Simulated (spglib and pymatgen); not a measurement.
Space group I4/m (No. 87); a = b = 6.075 Å, c = 8.772 Å, α = β = γ = 90.00°

| atom | site | symmetry | x | y | z |
|---|---|---|---|---|---|
| Ba | 4d | -4.. | 0.0000 | 0.5000 | 0.2500 |
| Nd | 2a | 4/m.. | 0.0000 | 0.0000 | 0.0000 |
| Mo | 2b | 4/m.. | 0.0000 | 0.0000 | 0.5000 |
| O | 4e | 4.. | 0.0000 | 0.0000 | 0.2663 |
| O | 8h | m.. | 0.3133 | 0.2355 | 0.0000 |

Expand the sites to the full conventional cell.

20 atoms, in fractional coordinates:

```json
[
 {"atom": "Ba", "x": "0.0000", "y": "0.5000", "z": "0.2500"},
 {"atom": "Ba", "x": "0.0000", "y": "0.5000", "z": "0.7500"},
 {"atom": "Ba", "x": "0.5000", "y": "0.0000", "z": "0.2500"},
 {"atom": "Ba", "x": "0.5000", "y": "0.0000", "z": "0.7500"},
 {"atom": "Nd", "x": "0.0000", "y": "0.0000", "z": "0.0000"},
 {"atom": "Nd", "x": "0.5000", "y": "0.5000", "z": "0.5000"},
 {"atom": "Mo", "x": "0.0000", "y": "0.0000", "z": "0.5000"},
 {"atom": "Mo", "x": "0.5000", "y": "0.5000", "z": "0.0000"},
 {"atom": "O", "x": "0.0000", "y": "0.0000", "z": "0.2663"},
 {"atom": "O", "x": "0.0000", "y": "0.0000", "z": "0.7337"},
 {"atom": "O", "x": "0.5000", "y": "0.5000", "z": "0.2337"},
 {"atom": "O", "x": "0.5000", "y": "0.5000", "z": "0.7663"},
 {"atom": "O", "x": "0.1867", "y": "0.2645", "z": "0.5000"},
 {"atom": "O", "x": "0.2355", "y": "0.6867", "z": "0.0000"},
 {"atom": "O", "x": "0.2645", "y": "0.8133", "z": "0.5000"},
 {"atom": "O", "x": "0.3133", "y": "0.2355", "z": "0.0000"},
 {"atom": "O", "x": "0.6867", "y": "0.7645", "z": "0.0000"},
 {"atom": "O", "x": "0.7355", "y": "0.1867", "z": "0.5000"},
 {"atom": "O", "x": "0.7645", "y": "0.3133", "z": "0.0000"},
 {"atom": "O", "x": "0.8133", "y": "0.7355", "z": "0.5000"}
]
```

Structure: Materials Project mp-19389, relaxed with DFT. (spglib and pymatgen; tolerance 0.01 Å.)
